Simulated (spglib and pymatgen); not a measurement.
## Hf₉Re₄S: a form to analyse

Space group P6₃/mmc (No. 194); a = b = 8.560 Å, c = 8.559 Å, α = β = 90.00°, γ = 120.00°

```json
[
 {"atom": "Hf", "site": "12k", "symmetry": ".m.", "x": "0.3915", "y": "0.1958", "z": "0.0522"},
 {"atom": "Hf", "site": "6h", "symmetry": "mm2", "x": "0.0854", "y": "0.5427", "z": "0.2500"},
 {"atom": "Re", "site": "6h", "symmetry": "mm2", "x": "0.1099", "y": "0.2198", "z": "0.2500"},
 {"atom": "Re", "site": "2a", "symmetry": "-3m.", "x": "0.0000", "y": "0.0000", "z": "0.0000"},
 {"atom": "S", "site": "2d", "symmetry": "-6m2", "x": "0.6667", "y": "0.3333", "z": "0.2500"}
]
```

Problem. List the strongest reflections for Cu Kα radiation (λ = 1.54184 Å).

Solution. Simulated powder pattern, Cu Kα, λ = 1.54184 Å (kinematic, ideal powder, no thermal factors, no anomalous dispersion; the 30 strongest lines at most, above 1 %, up to 2θ = 90°):

```csv
2θ (°),I/Imax (%),hkl
11.94,28,(1 0 -1 0)
31.94,31,(2 0 -2 2)+(2 1 -3 0)
33.66,27,(1 0 -1 3)+(2 1 -3 1)
36.36,18,(3 0 -3 0)
37.90,72,(3 0 -3 1)
38.40,100,(2 1 -3 2)
39.87,45,(2 0 -2 3)
42.23,44,(2 2 -4 0)+(0004)
45.37,5.2,(3 1 -4 1)+(2 1 -3 3)
47.50,9.1,(2 2 -4 2)+(1 1 -2 4)
49.16,3.4,(2 0 -2 4)+(4 0 -4 0)
55.06,3.3,(3 1 -4 3)+(3 2 -5 1)
56.93,3.4,(3 0 -3 4)+(4 1 -5 0)
59.48,6.1,(2 0 -2 5)+(4 0 -4 3)
61.26,4.2,(2 2 -4 4)+(4 1 -5 2)
62.66,4.8,(5 0 -5 0)+(3 1 -4 4)
63.70,27,(3 2 -5 3)+(5 0 -5 1)
65.42,19,(3 3 -6 0)+(0006)
66.44,30,(3 0 -3 5)+(4 1 -5 3)
66.78,24,(5 0 -5 2)+(4 2 -6 0)
69.45,3.6,(3 3 -6 2)+(1 1 -2 6)
77.22,5.5,(3 0 -3 6)+(6 0 -6 0)
78.17,6.6,(6 0 -6 1)
78.48,7.4,(4 3 -7 0)
79.43,9.5,(5 1 -6 3)+(1 0 -1 7)
81.00,16,(3 3 -6 4)+(6 0 -6 2)
81.94,8.0,(4 1 -5 5)+(5 2 -7 1)
82.26,5.6,(4 3 -7 2)+(4 2 -6 4)
83.20,4.9,(2 0 -2 7)
85.99,3.3,(5 1 -6 4)+(4 0 -4 6)
```

Coordinates from mp-1192774 of the Materials Project (computed, not measured). By spglib and pymatgen, symprec 0.01 Å.
